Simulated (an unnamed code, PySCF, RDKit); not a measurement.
Isomers of C2H5NO. Isolated molecules, 0 K electronic values unless said otherwise. One relaxed conformer stands for each flexible species; it need not be the lowest. Strings in code marks are SMILES.

Quantity: electronic energy of isomers of C2H5NO relative to `CC(N)=O`, in eV. The restricted reference of `C=NCO` is unstable towards unrestricted orbitals. Force-field values (RDKit) are differences of steric energies, which aren't made for comparing isomers with other bonds.

Level 1: frozen-core CCSDT(Q)/6-31g // B3LYP-D3(BJ)/def2-TZVP (unnamed code)
Level 2: LC-ωPBE/cc-pVTZ // B3LYP-D3(BJ)/def2-TZVP (unnamed code)
Level 3: PBE-D3(BJ)/def2-TZVP // B3LYP-D3(BJ)/def2-TZVP (PySCF)
Level 4: MMFF94, relaxed from the DFT geometry (RDKit)

```
species                                                level 2  level 3  level 4
-----------------------------------------------------  -------  -------  -------
`C=C(N)O`                                                 1.18     1.14    -1.50
`C=NCO` (C–N–C–O torsion -130°, N–C–O–H torsion -47°)     1.79     1.72    0.177
`[H]/N=C/CO` (N–C–C–O torsion 0°, C–C–O–H torsion 0°)     1.40     1.37     2.22
`C/N=C\O` (N–C–O–H torsion 0°)                            1.24     1.16     0.47
`[H]/N=C(/C)O` (N–C–O–H torsion 0°)                       0.70     0.67    0.011
`C/N=C/O` (N–C–O–H torsion 0°)                            1.07     0.99    0.176
`C1NCO1`                                                  2.16     2.31     0.68
`CNC=O` (C–N–C–O torsion 0°)                              0.48    0.417    0.088
`[H]/N=C\OC` (C–O–C–N torsion 0°)                         1.41     1.31     0.80
```

### Question
What does level 1 give for each?

### Answer

- `C=C(N)O`: 1.32
- `C=NCO` (C–N–C–O torsion -130°, N–C–O–H torsion -47°): 1.76
- `[H]/N=C/CO` (N–C–C–O torsion 0°, C–C–O–H torsion 0°): 1.46
- `C/N=C\O` (N–C–O–H torsion 0°): 1.42
- `[H]/N=C(/C)O` (N–C–O–H torsion 0°): 0.83
- `C/N=C/O` (N–C–O–H torsion 0°): 1.20
- `C1NCO1`: 2.89
- `CNC=O` (C–N–C–O torsion 0°): 0.50
- `[H]/N=C\OC` (C–O–C–N torsion 0°): 1.52
